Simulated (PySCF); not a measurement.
Gas-phase reaction: 4 BCl + H2 → 2 BHCl2 + 2 B

Computed with PySCF (xtb for GFN2) and rigid-rotor harmonic-oscillator thermochemistry at 1 bar. † marks an energy on the PBE0/def2-TZVP geometry and frequencies; other levels use their own. 6-31G* has spherical d functions here. Open shells (unrestricted): B (multiplicity 2); the rest are closed-shell singlets. GFN2 has no spin-polarisation term. Spin-orbit splitting is ignored; it lowers the true energy and changes the entropy of B. B3LYP is the form with VWN-RPA correlation.

```json
[
 {"level": "B3LYP/def2-TZVP†", "ΔH°(298 K), kJ": "-105"},
 {"level": "BLYP/def2-TZVP†", "ΔH°(298 K), kJ": "___"},
 {"level": "GFN2-xTB", "ΔH°(298 K), kJ": "___"},
 {"level": "HF/6-31G*", "ΔH°(298 K), kJ": "___"},
 {"level": "M06-2X/def2-TZVP†", "ΔH°(298 K), kJ": "-101"},
 {"level": "PBE0/def2-QZVP†", "ΔH°(298 K), kJ": "-137"},
 {"level": "PBE0/def2-TZVP", "ΔH°(298 K), kJ": "-136"},
 {"level": "ωB97M-V/def2-TZVP†", "ΔH°(298 K), kJ": "___"}
]
```

Problem. What belongs in the gaps?

Solution. 
- BLYP/def2-TZVP†, ΔH°(298 K), kJ: -66
- GFN2-xTB, ΔH°(298 K), kJ: 244
- HF/6-31G*, ΔH°(298 K), kJ: -240
- ωB97M-V/def2-TZVP†, ΔH°(298 K), kJ: -77
